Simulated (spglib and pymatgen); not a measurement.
Simulated powder pattern, Cu Kα, λ = 1.54184 Å (kinematic, ideal powder, no thermal factors, no anomalous dispersion; the 14 strongest lines at most, above 1 %, up to 2θ = 90°):

```tsv
2θ (°)	I/Imax (%)
15.95	22
22.64	11
25.35	15
32.62	22
34.61	100
36.16	25
47.38	11
47.73	12
49.20	9.7
53.71	14
55.07	8.7
61.02	10
68.85	10
79.79	8.4
```

Question: To which candidate does the pattern belong?
(A) PrCuGe, P-6m2 (No. 187), a = b = 4.1952 Å, c = 4.1960 Å, α = β = 90.00°, γ = 120.00°
(B) Pr2MgCu2, P4/mbm (No. 127), a = b = 7.8564 Å, c = 3.8373 Å, α = β = γ = 90.00°
(C) Pr(CuGe)2, I4/mmm (No. 139), a = b = 4.1629 Å, c = 10.1663 Å, α = β = γ = 90.00°
(D) PrMgNi4, F-43m (No. 216), a = b = c = 7.0487 Å, α = β = γ = 90.00°

Answer: B, Pr2MgCu2, P4/mbm (No. 127), a = b = 7.8564 Å, c = 3.8373 Å, α = β = γ = 90.00°

Other candidates: PrMgNi4, DFT-relaxed, Materials Project mp-13436; Pr(CuGe)2, DFT-relaxed, Materials Project mp-4924; PrCuGe, DFT-relaxed, Materials Project mp-1219977.

The structure is the DFT-relaxed one (GGA, GGA+U or r2SCAN) of Materials Project entry mp-1205577. (spglib and pymatgen; tolerance 0.01 Å.)
